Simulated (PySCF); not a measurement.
Gas-phase reaction: Te(CH3)2 + 2 CH3 → H2Te + C4H10 (n-butane)

Energies from PySCF, thermal terms from the rigid-rotor harmonic-oscillator model, ideal gas at 1 bar. S°(298 K) at PBE0/def2-TZVP differs from the NASA 1993 table for C4H10 (n-butane) (-9 J/mol/K); whether the harmonic model or the table's entry is off was not settled. † marks an energy on the PBE0/def2-TZVP geometry and frequencies; other levels use their own. Open shells (unrestricted): CH3 (multiplicity 2); the rest are closed-shell singlets. B3LYP is the form with VWN-RPA correlation. Te: scalar-relativistic def2 core potential, no spin-orbit coupling. The harmonic model lacks anharmonicity and excited electronic states, which grow with temperature; levels with a mode under 35 cm⁻¹ are left out. Internal rotation in C4H10 (n-butane) is treated as a harmonic vibration of one conformer, which makes the entropy rough. Soft modes under 120 cm⁻¹ make the harmonic entropy rough for Te(CH3)2.

ΔH° and ΔS° at 298 K: B3LYP/def2-TZVP† -352 kJ, -175 J/K; PBE/def2-SVP -411 kJ, -179 J/K; PBE/def2-TZVP† -372 kJ, -175 J/K; r2SCAN/def2-TZVP† -341 kJ, -175 J/K; LDA/def2-TZVP† -473 kJ, -175 J/K.

Task: With the heat capacities included, give log10 K (1 bar) at 600, 800, 1200, 1400, 2500 K from B3LYP/def2-TZVP†, PBE/def2-SVP, PBE/def2-TZVP†, r2SCAN/def2-TZVP†, LDA/def2-TZVP†.

Result: 
```csv
T (K),B3LYP/def2-TZVP†,PBE/def2-SVP,PBE/def2-TZVP†,r2SCAN/def2-TZVP†,LDA/def2-TZVP†
600,21.2,26.1,23.0,20.3,31.8
800,13.4,17.0,14.7,12.7,21.4
1200,5.6,8.0,6.5,5.2,10.9
1400,3.4,5.4,4.2,3.1,8.0
2500,-2.2,-1.2,-1.8,-2.4,0.3
```
